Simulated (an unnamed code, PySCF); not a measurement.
C$_{4}$H$_{13}$Al$_{2}$N (SMILES [CH3][Al]([CH3])[NH][Al]([CH3])[CH3]), singlet, geometry from GFN2-xTB (such geometries of metal compounds can be far from the true shape). Base run: CASSCF(4,6)/STO-3G (PySCF).

The PySCF input:
```python
from pyscf import gto, scf, mcscf
import numpy

mol = gto.M(
    atom='''
Al    1.681363   -0.047784    0.398242
C     2.811448   -0.900451    1.808849
C     2.375148    1.223600   -0.968964
N    -0.076504   -0.479714    0.374625
Al   -1.696752   -0.057500   -0.312869
C    -1.905447    1.637883   -1.338592
C    -3.185521   -1.349311    0.019042
H     2.753284   -1.993753    1.789959
H     2.517489   -0.597147    2.819163
H     3.866664   -0.637004    1.694067
H     3.304759    1.715625   -0.668403
H     1.639091    2.006868   -1.174886
H     2.575541    0.731364   -1.925855
H    -0.205686   -1.284953    0.993963
H    -2.913046    1.772362   -1.742586
H    -1.687205    2.513898   -0.719354
H    -1.210195    1.681732   -2.182609
H    -2.987385   -2.333154   -0.418980
H    -3.360989   -1.520904    1.086226
H    -4.130514   -0.998573   -0.404945
''',
    basis='sto-3g',
    charge=0,
    spin=0,
    verbose=4,
)

mf = scf.RHF(mol)
mf.kernel()
mc = mcscf.CASSCF(mf, 6, 4)
mc.fix_spin_(ss=0.0)
mc.kernel()
occ = numpy.linalg.eigvalsh(mc.fcisolver.make_rdm1(mc.ci, mc.ncas, mc.nelecas))[::-1]
ss = mc.fcisolver.spin_square(mc.ci, mc.ncas, mc.nelecas)[0]
print('natural occupations', occ.round(4), ' <S^2>', round(ss, 4))
```

Programs used: unnamed code, PySCF; a row that names a program was run with it.

Each row names what was changed in the base input (with any setting that the change needs).

```
change                                                ΔE vs base (mEh)                 natural occupations  <S^2> of the state        outcome
----------------------------------------------------  ----------------  ----------------------------------  ------------------  -------------
base                                                             0.000       1.98 1.98 0.02 0.02 0.00 0.00                0.00      converged
orbitals = fixed (CASCI)                                        21.679       2.00 1.99 0.01 0.00 0.00 0.00                0.00      converged
solver = newton                                                 -0.043       1.98 1.98 0.02 0.02 0.00 0.00                0.00      converged
active space = 6 electrons, 7 orbitals                         -10.751  1.99 1.98 1.98 0.02 0.02 0.01 0.00                0.00      converged
start = MP2 natural orbitals                                    -8.003       1.98 1.98 0.02 0.02 0.00 0.00                0.00      converged
state_average = 2 states                                         5.175                                   -                   -      converged
active space = 8 electrons, 9 orbitals                               -                                   -                   -  not converged
conv_tol = 1e-5                                                  0.021       1.98 1.98 0.02 0.02 0.00 0.00                0.00      converged
active space = 8 electrons, 6 orbitals                           2.100       2.00 2.00 1.98 1.98 0.02 0.02                0.00      converged
code = unnamed; correction = SC-NEVPT2, all electrons            -307.1                                   -                   -      converged
correction = SC-NEVPT2                                          -306.3       1.98 1.98 0.02 0.02 0.00 0.00                0.00      converged
```

Active orbitals are taken around the Fermi level unless the row says otherwise; CASSCF can end in different local minima, and two programs can end on different orbitals. State-averaged rows give the lowest state.
